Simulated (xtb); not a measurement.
A run for xtb: GFN2-xTB on CHF3 (SMILES FC(F)F), a point of a bond scan (R = 0.872 Å).

```
$ xtb mol.xyz --gfn 2 --sp --chrg 0 --uhf 0
5

F      1.11385345    -0.58534346    -0.10253967
C      0.00642121     0.02741019     0.33826931
F     -1.05857462    -0.68586080    -0.05315646
F     -0.06256475     1.24010295    -0.22812539
H      0.02292097     0.09784259     1.20747610
```

Question: Predict the final total energy.

Answer: -16.7968 hartree.
